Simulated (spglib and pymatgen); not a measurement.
Space group Fd-3m, origin choice 1 (No. 227); a = b = c = 8.3600 Å, α = β = γ = 90.00°

| atom | site | symmetry | x | y | z |
|---|---|---|---|---|---|
| Cd | 8b | -43m | 0.5000 | 0.5000 | 0.5000 |
| Co | 16c | .-3m | 0.1250 | 0.1250 | 0.1250 |
| O | 32e | .3m | 0.3538 | 0.3538 | 0.3538 |

Question: Which lines does a powder of this crystal give with Cu Kα radiation (λ = 1.54184 Å)?

Answer: Simulated powder pattern, Cu Kα, λ = 1.54184 Å (kinematic, ideal powder, no thermal factors, no anomalous dispersion; the 30 strongest lines at most, above 1 %, up to 2θ = 90°):

| 2θ (°) | I/Imax (%) | hkl |
|---|---|---|
| 30.24 | 58 | (220) |
| 35.62 | 100 | (311) |
| 37.26 | 6.5 | (222) |
| 43.29 | 2.9 | (400) |
| 47.40 | 3.1 | (331) |
| 53.71 | 19 | (422) |
| 57.26 | 40 | (511)+(333) |
| 62.89 | 35 | (440) |
| 71.35 | 7.0 | (620) |
| 74.41 | 11 | (533) |
| 75.42 | 4.1 | (622) |
| 87.27 | 11 | (642) |

Coordinates from mp-756301 of the Materials Project (computed, not measured). By spglib and pymatgen, symprec 0.01 Å.
